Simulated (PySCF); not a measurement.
Gas-phase reaction: Ag₃Cl₃ = 3 AgCl

Computed with PySCF and rigid-rotor harmonic-oscillator thermochemistry at 1 bar. † marks an energy on the PBE0/def2-TZVP geometry and frequencies; other levels use their own. All species are closed-shell singlets. Ag: scalar-relativistic def2 core potential, no spin-orbit coupling. The harmonic model lacks anharmonicity and excited electronic states, which grow with temperature; levels with a mode under 35 cm⁻¹ are left out. Soft modes under 120 cm⁻¹ make the harmonic entropy rough for Ag₃Cl₃.

ΔH° and ΔS° at 298 K: M06-2X/def2-TZVP† 415 kJ, 287 J/K; PBE/def2-SVP 441 kJ, 287 J/K; PBE0/def2-TZVP 412 kJ, 287 J/K; r2SCAN/def2-TZVP† 469 kJ, 287 J/K; LDA/def2-TZVP† 546 kJ, 287 J/K.

Question: With the heat capacities included, give log10 K (1 bar) at 500, 600, 1200, 2000, 2500 K from M06-2X/def2-TZVP†, PBE/def2-SVP, PBE0/def2-TZVP, r2SCAN/def2-TZVP†, LDA/def2-TZVP†.

Answer: 
```csv
T (K),M06-2X/def2-TZVP†,PBE/def2-SVP,PBE0/def2-TZVP,r2SCAN/def2-TZVP†,LDA/def2-TZVP†
500,-28.5,-31.2,-28.1,-34.1,-42.1
600,-21.3,-23.6,-21.0,-26.0,-32.7
1200,-3.7,-4.9,-3.6,-6.1,-9.4
2000,3.1,2.4,3.2,1.7,-0.4
2500,5.0,4.5,5.1,3.9,2.3
```
